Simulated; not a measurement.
Output of an unnamed-code run (abridged):

```
WARN dft: RAYON_NUM_THREADS=1 ignored (pool sized by the plan → 1); use --threads N
Pseudopotentials: kind: paw
Pseudopotential: V, paw, valence charge 13
Pseudopotential: Bi, paw, valence charge 15
Pseudopotential: O, paw, valence charge 6
Crystal: 12 atoms, lattice volume = 152.522 Å³
Basis set: ecut = 420 eV, 2995 PW (Γ), exchange–correlation on 96×96×96 points (8 copies of the dense FFT grid, shifted against one another)
Bands: 64, of which v1, the nominal top of the filled ones, is band 52 counted from 1 (51 counted from 0)
Symmetry: 8 space group operations
Space group: I41/a (ITA 88), of the structure as read, at distance tolerance 5.3e-5 Å
k-points: 35 of 216
PAW frozen core: V, regenerated for the run's functional, and the local potential with it
PAW frozen core: Bi, regenerated for the run's functional, and the local potential with it
PAW frozen core: O, regenerated for the run's functional, and the local potential with it
Initial density: superposition of atomic densities (chi_scale 0.1, normalization cell, long waves kept (reshape's long-wave potential 0.01 eV rms))
Initial wavefunctions: pseudopotential atomic-orbital guess
Eigensolver: davidson
Functional: x = revpbe(κ = 1.245, μ = 0.2195149727645171), c = pbe(β = 0.06672455060314922)
SCF iter   1: F=—  HF=-35207.818972 eV  |F-HF|=—  |Δ(HF+E_count)|=         —  Δρ=7.96e-2  dr2=1.68e1  ethr=3.10e-3  ⟨swp⟩=4.0  Hψ=6521  notcnv=0  defer=274
all-band conjugate gradients solve this SCF's bands
preconditioner: auto → Resta (q_TF=auto, 2.560 Å⁻¹)
SCF iter   2: F=—  HF=-35206.407547 eV  |F-HF|=—  |Δ(HF+E_count)|=    1.41e0  Δρ=7.40e-2  dr2=8.26e0  ethr=3.10e-3  ⟨swp⟩=3.0  Hψ=4692  notcnv=0  defer=318
SCF iter   3: F=—  HF=-35205.378635 eV  |F-HF|=—  |Δ(HF+E_count)|=    1.03e0  Δρ=3.58e-2  dr2=2.45e0  ethr=3.10e-3  ⟨swp⟩=2.8  Hψ=4256  notcnv=0  defer=312
SCF iter   4: F=—  HF=-35205.210206 eV  |F-HF|=—  |Δ(HF+E_count)|=   1.68e-1  Δρ=1.51e-2  dr2=4.33e-1  ethr=2.35e-3  ⟨swp⟩=2.0  Hψ=2634  notcnv=0  defer=337
SCF iter   5: F=—  HF=-35205.226111 eV  |F-HF|=—  |Δ(HF+E_count)|=   1.59e-2  Δρ=4.47e-3  dr2=3.38e-2  ethr=4.16e-4  ⟨swp⟩=2.0  Hψ=2834  notcnv=0  defer=344
SCF iter   6: F=—  HF=-35205.242890 eV  |F-HF|=—  |Δ(HF+E_count)|=   1.68e-2  Δρ=8.23e-4  dr2=1.48e-3  ethr=3.25e-5  ⟨swp⟩=2.0  Hψ=2968  notcnv=0  defer=350
SCF iter   7: F=—  HF=-35205.245346 eV  |F-HF|=—  |Δ(HF+E_count)|=   2.46e-3  Δρ=2.62e-4  dr2=1.41e-4  ethr=1.42e-6  ⟨swp⟩=2.0  Hψ=3249  notcnv=0  defer=350
SCF iter   8: F=—  HF=-35205.245470 eV  |F-HF|=—  |Δ(HF+E_count)|=   1.24e-4  Δρ=1.01e-4  dr2=1.91e-5  ethr=1.36e-7  ⟨swp⟩=2.1  Hψ=3210  notcnv=0  defer=281
SCF iter   9: F=—  HF=-35205.245423 eV  |F-HF|=—  |Δ(HF+E_count)|=   4.71e-5  Δρ=1.80e-5  dr2=5.54e-7  ethr=1.83e-8  ⟨swp⟩=2.0  Hψ=2969  notcnv=0  defer=251
SCF iter  10: F=-35205.245424 eV  HF=-35205.245424 eV  |F-HF|=1.13e-8  |Δ(HF+E_count)|=   7.31e-7  Δρ=4.80e-6  dr2=3.98e-8  ethr=9.62e-11  ⟨swp⟩=10.4  Hψ=10799  notcnv=0
SCF 1 converged in 10 iterations: F = -35205.245424 eV  dr2 = 3.98e-8
SCF converged after 10 iterations
Free energy (F): -35205.245424 eV
Harris-Foulkes:  -35205.245424 eV  (|F-HF|=1.13e-8)
Internal energy: -35205.245424 eV  (E = F + TS)
E sigma→0 (E₀):  -35205.245424 eV
Fermi energy:    8.948720 eV
--- Per-component energies (eV) ---
  E_band       = -663.937955
  E_kinetic    = 2437.066514
  E_local      = -7679.476554  (includes V_loc(G=0)·N_el)
  E_nonlocal   = 1386.473485
  E_hartree    = 2906.265269
  E_xc         = -1113.145258
  E_vxc        = -1288.979627  (∫ρ·V_xc dr)
  E_paw        = -24899.952647  (= ΣΔE_a)
  E_vpaw       = -1331.553452  (= ΣTr[D̂ρ^β])
  E_aug_tail   = 0.008529  (compensation charges beyond the density's cutoff)
  E_ewald      = -8242.368471
  E_core_change = -0.116292  (= ΣΔE_core)
  E_smearing   = -0.000000  (= −TS)
  E_closure    = -0.000000  (closes the sum)
  Σ components = -35205.245424   (vs F -35205.245424, Δ=0.00e0)
--- Forces (eV/Å), atoms counted from 1 ---
  atom   1  V     -0.00000000     0.00000000     0.00000000
  atom   2  V      0.00000000     0.00000000     0.00000000
  atom   3  Bi    -0.00000000     0.00000000     0.00000000
  atom   4  Bi     0.00000000     0.00000000     0.00000000
  atom   5  O     -0.04317204     0.07937266     0.02041748
  atom   6  O     -0.07937266    -0.04317204     0.02041748
  atom   7  O      0.04317204    -0.07937266     0.02041748
  atom   8  O      0.07937266     0.04317204     0.02041748
  atom   9  O      0.04317204    -0.07937266    -0.02041748
  atom  10  O      0.07937266     0.04317204    -0.02041748
  atom  11  O     -0.04317204     0.07937266    -0.02041748
  atom  12  O     -0.07937266    -0.04317204    -0.02041748
  max |Σ_I F_I| component: 1.39e-17 eV/Å
--- Stress (GPa, compression-positive) ---
        6.389094       0.000000       0.000000
       -0.000000       6.389094       0.000000
        0.000000       0.000000       6.712149
  P = ⅓ Tr σ = 6.4968 GPa (64.968 kbar)
  The stress holds the Pulay correction. Without it, at fixed plane waves, as pw.x and ABINIT print it: P = 6.1249 GPa
--- Band table (eV; the first three rows and the last of 35) ---
  k-point 0: bands = ["-55.4572", "-55.4565", "-29.3396", "-29.3395", "-29.3374", "-29.3372", "-29.3204", "-29.3112", "-13.1406", "-13.1036", "-13.0934", "-13.0837", "-13.0709", "-13.0663", "-13.0600", "-13.0561", "-13.0520", "-13.0287", "-9.1224", [...]
  k-point 1: bands = ["-55.4570", "-55.4567", "-29.3396", "-29.3391", "-29.3384", "-29.3378", "-29.3181", "-29.3128", "-13.1438", "-13.1207", "-13.0887", "-13.0872", "-13.0705", "-13.0646", "-13.0560", "-13.0555", "-13.0459", "-13.0269", "-8.7288", [...]
  k-point 2: bands = ["-55.4569", "-55.4569", "-29.3392", "-29.3392", "-29.3385", "-29.3385", "-29.3153", "-29.3153", "-13.1384", "-13.1384", "-13.0867", "-13.0867", "-13.0686", "-13.0686", "-13.0555", "-13.0555", "-13.0330", "-13.0330", "-8.2537", [...]
  k-point 34: bands = ["-55.4569", "-55.4568", "-29.3412", "-29.3411", "-29.3357", "-29.3354", "-29.3163", "-29.3155", "-13.1338", "-13.1267", "-13.1210", "-13.1184", "-13.0685", "-13.0681", "-13.0345", "-13.0330", "-13.0246", "-13.0210", "-8.7696", [...]
```

The structure:

```xyz
12
Lattice="-2.5636 2.5636 5.8019 2.5636 -2.5636 5.8019 2.5636 2.5636 -5.8019" Properties=species:S:1:pos:R:3 pbc="T T T"
V      0.0000     0.0000     5.8019
V      2.5636     0.0000     2.9009
Bi     0.0000     0.0000     0.0000
Bi     0.0000     2.5636     2.9009
O      3.2867     1.2817    -0.9182
O      3.8455     0.7231     1.9827
O     -0.7231     1.2819     4.8837
O      1.2817    -0.7231     1.9827
O      1.8405     1.2819     3.8191
O      1.2817     1.8405     0.9182
O      3.2867    -1.2819     3.8191
O      1.2819     0.7231     6.7201
```

Write an input that gives this output.

Other spellings and defaults could give the same log, and not every line can be read from it. The input that was run (DFT, revPBE, plane waves, PAW files made with PBE):

Input for the unnamed code:
```yaml
crystal:
  lattice:
    - [-2.56361600, 2.56361600, 5.80186100]
    - [2.56361600, -2.56361600, 5.80186100]
    - [2.56361600, 2.56361600, -5.80186100]
  atoms:
    - { symbol: V, position: [0.50000000, 0.50000000, 0.00000000] }
    - { symbol: V, position: [0.25000000, 0.75000000, 0.50000000] }
    - { symbol: Bi, position: [0.00000000, 0.00000000, 0.00000000] }
    - { symbol: Bi, position: [0.75000000, 0.25000000, 0.50000000] }
    - { symbol: O, position: [0.17085000, 0.56190000, 0.89101000] }
    - { symbol: O, position: [0.31190000, 0.92089000, 0.89105000] }
    - { symbol: O, position: [0.67089000, 0.27984000, 0.10899000] }
    - { symbol: O, position: [0.02984000, 0.42085000, 0.10895000] }
    - { symbol: O, position: [0.57915000, 0.68810000, 0.60899000] }
    - { symbol: O, position: [0.43810000, 0.32911000, 0.60895000] }
    - { symbol: O, position: [0.07911000, 0.97016000, 0.39101000] }
    - { symbol: O, position: [0.72016000, 0.82915000, 0.39105000] }
basis:
  ecutwfc: 420.0
kpoints:
  mp_grid: { grid: [6, 6, 6], shift: [0.5, 0.5, 0.5] }
hamiltonian:
  xc: revpbe
  pseudopotentials: { paw: { folder: ./paw }, kind: paw }
scf:
  occupations: { method: fixed }
output:
  forces: true
  eigenvalues: true
  stress: true
```

The starting cell comes from a database of computed structures (which also holds hypothetical and non-ambient phases and stackings), without a prior relaxation at this level. Its lattice was rescaled by a random factor within 2.5 % of one. Spin-orbit coupling is off. With a pressure of about 6 GPa the cell is away from its equilibrium volume at this level. The unnamed code's pressure includes its estimate of the finite-basis (Pulay) stress. The shifted mesh does not hold Γ, so a gap read on it misses any band edge there.

The unnamed code is an electronic-structure program.
